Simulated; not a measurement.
## Sr2C (model cell, started as cuprite): a soft mode frozen in

Wanted: the energy along a soft mode of Sr2C (model cell, started as cuprite) and the structure at the end.

Main program and level: unnamed code; DFT PBE, scalar-relativistic, plane waves, PAW.

The structure was built from a prototype and need not be the compound's stable phase.

### Step 1. The structure

The structure is cubic, space group Pn-3m (No. 224). Conventional cell: a = 5.991 Å, b = 5.991 Å, c = 5.991 Å, α = 90.00°, β = 90.00°, γ = 90.00°. C has 4 Sr at 2.59 Å nearest. Nearest to Sr lie 2 C at 2.59 Å. Farther neighbours are not listed.

### Step 2. Linear response at the zone centre

The cell comes from relaxations at this level that are not shown. The zone centre is the only wavevector solved here; it holds the modes that light can see, as far as symmetry allows. No field response is asked, since the mesh shows no gap.

Input file input.yaml:

```yaml
crystal:
  lattice:
    - [5.9912354486, 0.0, 0.0]
    - [0.0, 5.9912354486, 0.0]
    - [0.0, 0.0, 5.9912354486]
  atoms:
    - { symbol: C, position: [0.0, 0.0, 0.0] }
    - { symbol: C, position: [0.5, 0.5, 0.5] }
    - { symbol: Sr, position: [0.25, 0.25, 0.25] }
    - { symbol: Sr, position: [0.75, 0.75, 0.25] }
    - { symbol: Sr, position: [0.75, 0.25, 0.75] }
    - { symbol: Sr, position: [0.25, 0.75, 0.75] }
kpoints:
  mp_grid: { grid: [6, 6, 6] }
hamiltonian:
  xc: pbe
scf:
  occupations: { method: methfessel_paxton, width: 0.15 }
output:
  eigenvalues: true
phonons:
  method: dfpt
```

On the command line:

```
> dft run input.yaml --threads 8 --pin off --max-ram 14336MiB --backend cpu --events-out ev --progress --plain --runs-dir out
```

Numbers of over 12 decimals in the logs are rounded to 6 here.

Log:

```text
Engine: dft, aarch64-unknown-linux-gnu
Pseudopotentials: kind: paw
Pseudopotential: C, paw, valence charge 4, recommended cutoff 420 eV (normal), C.paw
Pseudopotential: Sr, paw, valence charge 10, recommended cutoff 420 eV (normal), Sr.paw
Functional definition: PBE
  parameter kappa = 0.804
  parameter beta = 0.066725
  exchange = pbe_x(kappa = kappa, mu = beta*pi^2/3)
  correlation = pbe_c(beta = beta)
Crystal: 6 atoms, lattice volume = 215.055 Å³
Basis set: ecut = 420 eV, 4169 PW (Γ), exchange–correlation on 96×96×96 points (8 copies of the dense FFT grid, shifted against one another)
Bands: 30, of which v1, the nominal top of the filled ones, is band 24 counted from 1 (23 counted from 0)
Symmetry: 48 space group operations
k-points: 68 of 216 (irreducible under 2 space group operations, time reversal used)
Non-local potential: C, projectors of the file, l = 0: 2, l = 1: 2, l = 2: 1
Non-local potential: Sr, projectors of the file, l = 0: 3, l = 1: 2, l = 2: 2
PAW form: soft (Blöchl's): semilocal exchange-correlation on the pseudo side does not see the compensation charge
PAW one-centre angular grid: C, 110 points (default); XC on 64 Gauss nodes
PAW one-centre angular grid: Sr, 110 points (default); XC on 64 Gauss nodes
Initial density: superposition of atomic densities (neutral atoms: chi_scale 0, normalization atom), corrected by the library's trained network
Initial wavefunctions: pseudopotential atomic-orbital guess
Functional: x = pbe(κ = 0.804, μ = 0.219515), c = pbe(β = 0.066725)
SCF iter   1: F=—  HF=-14673.558683 eV  |F-HF|=—  |Δ(HF+E_count)|=         —  Δρ=4.73e-3  dr2=1.40e-1  ethr=1.77e-3  ⟨swp⟩=10.5  Hψ=12377  notcnv=0
preconditioner: auto → Kerker (q_TF=auto, 2.125 Å⁻¹)  [metal: Δε(μ)=0.026 eV  Ē_g=3.913 eV  σ=0.150 eV  W_gap=0.15  n_scr=32 (ndim 8)  ℏωp=10.1 eV  f_vac=0.000  D(μ)=5.88/eV (n_scr^D=32)]
SCF iter   2: F=—  HF=-14673.543206 eV  |F-HF|=—  |Δ(HF+E_count)|=   1.55e-2  S|Δr|=    0.00e0  Δρ=1.62e-3  dr2=1.67e-2  ethr=2.92e-4  ⟨swp⟩=1.0  Hψ=2584  notcnv=0
SCF iter   3: F=—  HF=-14673.542076 eV  |F-HF|=—  |Δ(HF+E_count)|=   1.13e-3  S|Δr|=    0.00e0  Δρ=5.45e-4  dr2=1.52e-3  ethr=3.49e-5  ⟨swp⟩=2.1  Hψ=2357  notcnv=0
SCF iter   4: F=—  HF=-14673.542196 eV  |F-HF|=—  |Δ(HF+E_count)|=   1.21e-4  S|Δr|=    0.00e0  Δρ=2.36e-4  dr2=2.17e-4  ethr=3.17e-6  ⟨swp⟩=2.3  Hψ=2763  notcnv=0
SCF iter   5: F=—  HF=-14673.542216 eV  |F-HF|=—  |Δ(HF+E_count)|=   1.97e-5  S|Δr|=    0.00e0  Δρ=4.34e-5  dr2=4.45e-6  ethr=4.52e-7  ⟨swp⟩=2.1  Hψ=2643  notcnv=0
SCF iter   6: F=—  HF=-14673.542122 eV  |F-HF|=—  |Δ(HF+E_count)|=   9.38e-5  S|Δr|=    0.00e0  Δρ=9.14e-6  dr2=1.69e-7  ethr=9.27e-9  ⟨swp⟩=2.2  Hψ=3547  notcnv=0
SCF iter   7: F=—  HF=-14673.542122 eV  |F-HF|=—  |Δ(HF+E_count)|=   1.52e-7  S|Δr|=    0.00e0  Δρ=2.65e-6  dr2=1.61e-8  ethr=3.53e-10  ⟨swp⟩=2.3  Hψ=2983  notcnv=0
SCF iter   8: F=—  HF=-14673.542122 eV  |F-HF|=—  |Δ(HF+E_count)|=   4.54e-9  S|Δr|=    0.00e0  Δρ=6.70e-7  dr2=1.29e-9  ethr=3.36e-11  ⟨swp⟩=2.0  Hψ=2588  notcnv=0
SCF iter   9: F=—  HF=-14673.542122 eV  |F-HF|=—  |Δ(HF+E_count)|=  4.97e-10  S|Δr|=    0.00e0  Δρ=1.60e-7  dr2=1.05e-10  ethr=2.68e-12  ⟨swp⟩=2.7  Hψ=3461  notcnv=0
SCF iter  10: F=-14673.542122 eV  HF=-14673.542122 eV  |F-HF|=3.64e-12  |Δ(HF+E_count)|=  1.09e-11  S|Δr|=    0.00e0  Δρ=2.80e-8  dr2=2.02e-12  ethr=1.00e-12  ⟨swp⟩=8.7  Hψ=11150  notcnv=0
SCF 1 converged in 10 iterations: F = -14673.542122 eV  dr2 = 2.02e-12
  greatest PAW one-centre occupation: 0.987 electrons in one spin orbital (limit 2), on the Sr atom at site 3 (counted from 0), in its partial waves of l = 0
DFPT response loops at Γ: preconditioner auto → Kerker (q_TF=auto, 2.125 Å⁻¹) (partly filled bands, converged f_vac=0.000); β = 1.00, the filter's whole step (`scf.mixing.beta` (0.50) is not read by the response loops under this deck's `scf.mixing.preconditioner`; to damp them name `kerker` or `kerker_dos`, under which they read `scf.mixing.beta`, and type it under 1.00, their step now; both keys bind the ground state too); Broyden in place of MSR1
SCF converged after 10 iterations
Stability not checked: this state was not tested for a lower state beside it, because cold or Methfessel-Paxton smearing, or corrected tetrahedra, fill the levels in a way that the test cannot read (fill_not_monotonic; see scf.lower_state_search)
Free energy (F): -14673.542122 eV
Harris-Foulkes:  -14673.542122 eV  (|F-HF|=3.64e-12)
Internal energy: -14673.544829 eV  (E = F + TS)
E sigma→0 (E₀):  -14673.542799 eV
Entropy (-TS):   0.002706 eV (0.451 meV/atom)
Fermi energy:    5.274342 eV
--- Per-component energies (eV) ---
  E_band       = -492.210460
  E_kinetic    = 1139.055496
  E_local      = -3278.708844  (includes V_loc(G=0)·N_el)
  E_nonlocal   = 864.229955
  E_hartree    = 856.692712
  E_xc         = -782.223491
  E_vxc        = -757.564037  (∫ρ·V_xc dr)
  E_paw        = -10974.550974  (= ΣΔE_a)
  E_vpaw       = -172.608519  (= ΣTr[D̂ρ^β])
  E_aug_tail   = 0.000004  (compensation charges beyond the density's cutoff)
  E_ewald      = -2498.039687
  E_smearing   = 0.002706  (= −TS)
  E_closure    = 0.000000  (closes the sum)
  Σ components = -14673.542122   (vs F -14673.542122, Δ=0.00e0)
--- Band table (eV; the first three rows and the last of 68) ---
  k-point 0: bands = [... 20 lower, 3.6068, 3.6068, 5.7639, 5.7639, 5.7639, 6.2375, 6.2375, 6.7117, ... 2 higher]
  k-point 1: bands = [... 20 lower, 3.7188, 3.7188, 5.5182, 5.5182, 5.5679, 6.2730, 6.3974, 6.5436, ... 2 higher]
  k-point 2: bands = [... 20 lower, 4.0338, 4.0338, 5.0354, 5.0354, 5.3881, 5.8602, 6.3782, 6.7380, ... 2 higher]
  k-point 67: bands = [... 20 lower, 3.7012, 4.7986, 4.7986, 4.7986, 5.6495, 5.6495, 5.6495, 7.9783, ... 2 higher]
--- Phonons (Γ-DFPT): 2 representative perturbations + reference, on 68 of 216 k-points (Σ response iterations 7) ---
  k mesh reduced under 2 symmetry operations, with k and −k counted as one. Each operation leaves every solved perturbation unchanged. A smaller set is not used because it would not reduce the number of displacements times k-points to solve
  ASR residual: 6.591e-5 → 0.000e0 eV/Å²; symmetrization residual: 6.815e-7 eV/Å²
  ASR residual per site (eV/Å²): 2.59e-5 2.59e-5 6.59e-5 6.59e-5 6.59e-5 6.59e-5
  Γ frequencies (cm⁻¹): -91.88 -91.88 -91.88 0.00 0.00 0.00 66.67 66.67 66.67 106.25 106.25 148.88 288.52 288.52 288.52 319.98 319.98 319.98
  non-analytic LO–TO correction: not included (Born effective charges unavailable; polar crystals: no LO–TO splitting at Γ)
```

Wall time 23 s (8 threads of Arm Neoverse V1, shared host); peak memory 1.8 GiB.

Numbers from this step:

```
volume per atom                                         : 35.84 Å³
gap on the k-mesh                                       : 0 eV
sum-rule residual before enforcement                    : 6.59e-5 eV/Å²
point group                                             : m-3m
highest optical mode at the zone centre (no LO-TO term) : 320.0 cm⁻¹
lowest optical zone-centre mode                         : -91.88 cm⁻¹
```

Patterns of degenerate modes are one choice out of their space. Modes at Γ, with each element's share of the kinetic energy (negative means imaginary):

```csv
mode,frequency (cm⁻¹),symmetry,C %,Sr %
1,-91.9,T1u,22,78
2,-91.9,T1u,22,78
3,-91.9,T1u,22,78
4,0.0,acoustic,6,94
5,0.0,acoustic,6,94
6,0.0,acoustic,6,94
7,66.7,T2u,0,100
8,66.7,T2u,0,100
9,66.7,T2u,0,100
10,106.2,Eu,0,100
11,106.2,Eu,0,100
12,148.9,A2u,0,100
13,288.5,T1u,71,29
14,288.5,T1u,71,29
15,288.5,T1u,71,29
16,320.0,T2g,100,0
17,320.0,T2g,100,0
18,320.0,T2g,100,0
```

Displacements in mode 1 (-91.9 cm⁻¹), the largest set to 1:
```
C1   0.00  0.23 -1.00
C2   0.00  0.23 -1.00
Sr3 -0.26 -0.36  0.15
Sr4  0.42  0.33 -0.01
Sr5 -0.42  0.33 -0.01
Sr6  0.26 -0.36  0.15
```

Displacements in mode 17 (320.0 cm⁻¹), the largest set to 1:
```
C1   0.00 -0.28 -1.00
C2   0.00  0.28  1.00
Sr3  0.00  0.00  0.00
Sr4  0.00  0.00  0.00
Sr5  0.00  0.00  0.00
Sr6  0.00  0.00  0.00
```

Before it was imposed, the acoustic sum rule was missed by 6.6e-5 eV/Å². Small misses are needed for a sound result but don't prove that mesh and cutoff are converged. The lowest optical mode is imaginary, 91.9i cm⁻¹, so the energy falls along it.

### Step 3. The mode frozen in, largest atomic shift 0 Å

The mode followed lies at Γ with frequency 91.9i cm⁻¹ and is 3-fold degenerate, the softest among the wavevectors solved. At small amplitude the distorted cell has space group no. 39 by a symmetry search on the positions. The undistorted cell that holds it gives the zero of energy on the same k mesh.

Changes to input.yaml since step 2:

```diff
@@ -19,4 +19,4 @@
 output:
+  forces: true
+  stress: true
   eigenvalues: true
-phonons:
-  method: dfpt
```

Log:

```text
[...]
Crystal: 6 atoms, lattice volume = 215.055 Å³
Basis set: ecut = 420 eV, 4169 PW (Γ), exchange–correlation on 90×90×90 points (8 copies of the dense FFT grid, shifted against one another)
Bands: 30, of which v1, the nominal top of the filled ones, is band 24 counted from 1 (23 counted from 0)
Symmetry: 48 space group operations
[...]
k-points: 20 of 216
[...]
k-point 0: bands = [... 20 lower, 3.6068, 3.6068, 5.7639, 5.7639, 5.7639, 6.2375, 6.2375, 6.7117, ... 2 higher]
  k-point 1: bands = [... 20 lower, 3.7188, 3.7188, 5.5182, 5.5182, 5.5679, 6.2730, 6.3974, 6.5436, ... 2 higher]
  k-point 2: bands = [... 20 lower, 4.0338, 4.0338, 5.0354, 5.0354, 5.3881, 5.8602, 6.3782, 6.7380, ... 2 higher]
  k-point 19: bands = [... 20 lower, 3.7012, 4.7986, 4.7986, 4.7986, 5.6495, 5.6495, 5.6495, 7.9783, ... 2 higher]
[key lines of the parts left out:]
SCF converged after 7 iterations
Free energy (F): -14673.542122 eV
Fermi energy:    5.274339 eV
P = ⅓ Tr σ = -0.0031 GPa (-0.031 kbar)
```

It took 1.2 s on 8 threads; peak memory 0.66 GiB; 8 s of CPU time.

Numbers from this step:

| Quantity | Value |
| --- | --- |
| pressure | -0.003117 GPa |
| energy from the undistorted cell | 0 meV/atom |

The run ends at a pressure of 0.00 GPa.

### Step 4. The mode frozen in, largest atomic shift 0.45 Å

The atoms are moved along the unstable eigenvector, the largest shift by 0.45 Å, with the cell fixed.

input.yaml, the sections that differ from step 3:

```yaml
crystal:
  lattice:
    - [5.9912354486, 0.0, 0.0]
    - [0.0, 5.9912354486, 0.0]
    - [0.0, 0.0, 5.9912354486]
  atoms:
    - { symbol: C, position: [0.0531105903, 0.0, 0.0531105903] }
    - { symbol: C, position: [0.5531105903, 0.5, 0.5531105903] }
    - { symbol: Sr, position: [0.2646072746, 0.2864949794, 0.2646072746] }
    - { symbol: Sr, position: [0.7281122951, 0.75, 0.2281122951] }
    - { symbol: Sr, position: [0.7646072746, 0.2135050206, 0.7646072746] }
    - { symbol: Sr, position: [0.2281122951, 0.75, 0.7281122951] }
# kpoints, hamiltonian, scf, output: as in step 3
```

Log:

```text
[...]
Crystal: 6 atoms, lattice volume = 215.055 Å³
Basis set: ecut = 420 eV, 4169 PW (Γ), exchange–correlation on 90×90×90 points (8 copies of the dense FFT grid, shifted against one another)
Bands: 30, of which v1, the nominal top of the filled ones, is band 24 counted from 1 (23 counted from 0)
Symmetry: 4 space group operations
[...]
k-points: 52 of 216 (time reversal used)
[...]
k-point 0: bands = [... 20 lower, 3.7715, 3.8607, 5.2102, 5.2575, 5.3494, 6.3711, 6.5568, 6.8126, ... 2 higher]
  k-point 1: bands = [... 20 lower, 3.8727, 3.9960, 5.0010, 5.2462, 5.4032, 6.4233, 6.4585, 6.7822, ... 2 higher]
  k-point 2: bands = [... 20 lower, 4.1746, 4.2290, 4.7613, 4.9727, 5.4952, 6.0523, 6.4988, 6.6798, ... 2 higher]
  k-point 51: bands = [... 20 lower, 3.9154, 4.6053, 4.6605, 4.7106, 5.7475, 5.7617, 5.9818, 7.3791, ... 2 higher]
[key lines of the parts left out:]
SCF converged after 7 iterations
Free energy (F): -14673.668625 eV
Fermi energy:    5.254566 eV
P = ⅓ Tr σ = -1.1445 GPa (-11.445 kbar)
```

It took 4 s on 8 threads; peak memory 0.69 GiB.

This step gave:

| Item | Value |
| --- | --- |
| pressure | -1.145 GPa |
| energy from the undistorted cell | -21.38 meV/atom |

The energy, extrapolated to zero smearing, is -21.38 meV/atom against the undistorted cell.

The run ends at a pressure of -1.14 GPa, with forces up to 0.67 eV/Å.

### Step 5. Energy along the mode, all amplitudes (two of the runs are shown above)

An imaginary frequency means negative curvature, so the energy should fall and then rise again as anharmonic terms take over.

Numbers from this step:

```yaml
depth_at_the_lowest_point_sampled: 21.38 meV/atom
largest_atomic_shift_at_that_point: 0.45 Å
```

Energy from the parent against largest atomic shift:

| largest atomic shift (Å) | energy from the parent (meV/atom) |
| --- | --- |
| 0.000 | 0 |
| 0.040 | -0.463 |
| 0.080 | -1.81 |
| 0.140 | -5.18 |
| 0.220 | -11.0 |
| 0.320 | -17.9 |
| 0.450 | -21.4 |
| 0.600 | -13.4 |

Displacement at unit largest shift by atom:

| atom | x (Å) | y (Å) | z (Å) | size |
| --- | --- | --- | --- | --- |
| C1 | 0.707 | 0.000 | 0.707 | 1.000 |
| C2 | 0.707 | 0.000 | 0.707 | 1.000 |
| Sr3 | 0.194 | 0.486 | 0.194 | 0.558 |
| Sr4 | -0.291 | 0.000 | -0.291 | 0.412 |
| Sr5 | 0.194 | -0.486 | 0.194 | 0.558 |
| Sr6 | -0.291 | 0.000 | -0.291 | 0.412 |

The lowest of the steps tried is at 0.45 Å, 21.4 meV/atom below the parent; the bottom of the well need not coincide with a step.

(Part 1 of 3 ends here.)

[Logs are printed without paths, hosts, clocks, repeated set-up lines and the standing remarks that a program may print on its own settings, such as how far it seeks lower states.]

[Hosts, paths, dates, database ids (printed as entryN), source tags and the programs' standing remarks are cut or masked in the printed files.]
